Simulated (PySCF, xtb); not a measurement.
Acid–base and redox partners of [SiH3][SiH3]. Gas-phase values, no solvent. Strings in code marks are SMILES.

Quantity: gas-phase deprotonation enthalpy at 298 K, in eV. Enthalpy corrections at 298 K come from GFN2-xTB frequencies (xtb). Levels without diffuse functions put anions too high.

Level 1: PBE-D3(BJ)/def2-TZVPD // CAM-B3LYP-D3(BJ)/def2-TZVPD (PySCF)
Level 2: TPSSh-D3(BJ)/def2-TZVPD // CAM-B3LYP-D3(BJ)/def2-TZVPD (PySCF)
Level 3: B3LYP/6-311+G** // CAM-B3LYP-D3(BJ)/def2-TZVPD (PySCF)
Level 4: PBE/6-31G* // CAM-B3LYP-D3(BJ)/def2-TZVPD (PySCF)

| species | level 2 | level 3 | level 4 |
|---|---|---|---|
| proton removed from Si1: `[SiH2-][SiH3]` | 15.76 | 15.60 | 15.55 |

### Question
What does level 1 give for each?

### Answer

- proton removed from Si1: `[SiH2-][SiH3]`: 15.39
